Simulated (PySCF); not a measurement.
Gas-phase reaction: 2 N + Si₂H₆ + 2 SiF₄ → 2 SiF₃NH₂ + 2 SiHF

Computed with PySCF and rigid-rotor harmonic-oscillator thermochemistry at 1 bar. † marks an energy on the PBE0/def2-TZVP geometry and frequencies; other levels use their own. CCSD(T) freezes the core. 6-31G* has spherical d functions here. Open shells (unrestricted): N (multiplicity 4); the rest are closed-shell singlets. SiF₃NH₂, SiHF: computed as isolated molecules; such fragments, hydroxides, amides, oligomers or adducts are transient or little studied in the gas. CCSD(T) isn't extrapolated to the basis-set limit; its ΔH°(298 K) is -597.7 kJ in def2-SVP and -666.4 kJ in def2-TZVPP. The harmonic model lacks anharmonicity and excited electronic states, which grow with temperature; levels with a mode under 35 cm⁻¹ are left out. Internal rotation in Si₂H₆, SiF₃NH₂ is treated as a harmonic vibration of one conformer, which makes the entropy rough.

| level | ΔE electronic, kJ | ΔH°(298 K), kJ | ΔS°(298 K), J/K | ΔG°(1400 K), kJ |
|---|---|---|---|---|
| BLYP/def2-TZVP† | -832 | -797 | -16 | -759 |
| CCSD(T)/def2-SVP† | -633 | -598 | -16 | -560 |
| HF/6-31G* | -192 | -155 | -11 | -127 |
| HF/def2-TZVP† | -246 | -211 | -16 | -173 |
| PBE0/def2-QZVP† | -771 | -736 | -16 | -698 |
| LDA/def2-TZVP† | -984 | -949 | -16 | -912 |
ΔH° is lowest at LDA/def2-TZVP† and highest at HF/6-31G*. No reference value is set beside these.
